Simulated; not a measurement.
HCl2Ge, charge +1, singlet, at a GFN2-xTB geometry (a state made from the parent by changing its charge), atoms displaced at random by about 0.03 Å a coordinate; HF/6-31G, gradient.

Input for the program:
Input for the program:
```yaml
crystal:
  periodic: [false, false, false]
  atoms:
    - {symbol: Cl, position_ang: [-0.51395798, -1.75525567, 0.00418017]}
    - {symbol: Ge, position_ang: [0.51288234, 0.02797425, -0.00371319]}
    - {symbol: Cl, position_ang: [-0.53727341, 1.81063065, -0.02717505]}
    - {symbol: H, position_ang: [2.01988304, -0.01815128, -0.02935738]}
basis:
  gaussian:
    orbitals: 6-31G
hamiltonian:
  xc: hf
total_charge: 1
output: {forces: true}
```

It wrote (shortened):

```
Functional definition: HF
568 factors; integrals over basis functions are off by at most 4.6e-4 eV
mean field evaluation 1: about -81475.1129 eV, gradient 2.6e1 eV
mean field evaluation 2: about -81475.1764 eV, gradient 2.6e1 eV
mean field evaluation 4: about -81477.7844 eV, gradient 2.1e0 eV
mean field evaluation 8: about -81477.8102 eV, gradient 4.7e-4 eV
mean field -81477.81018537 eV, -2994.2542966691 hartree, gradient 1.7e-5 eV, S^2 0.000000; 0 other end points of the search recorded, 0 dependent functions left out
the calculation of the forces begins
reference -81477.81018537 eV, -2994.2542966691 hartree; 33, 33 occupied and 24, 24 virtual orbitals, 568 factors
Total energy: -81477.81018537 eV, -2994.2542966691 hartree
Atom 0 at    -0.513958    -1.755256     0.004180 Å, force    -0.973240    -1.501036     0.028194 eV/Å
Atom 1 at     0.512882     0.027974    -0.003713 Å, force     1.621365     0.149508    -0.059613 eV/Å
Atom 2 at    -0.537273     1.810631    -0.027175 Å, force    -0.746075     1.242427     0.004336 eV/Å
Atom 3 at     2.019883    -0.018151    -0.029357 Å, force     0.097950     0.109100     0.027083 eV/Å
Dipole moment:     0.724867     0.010657     0.007820 e Å
```
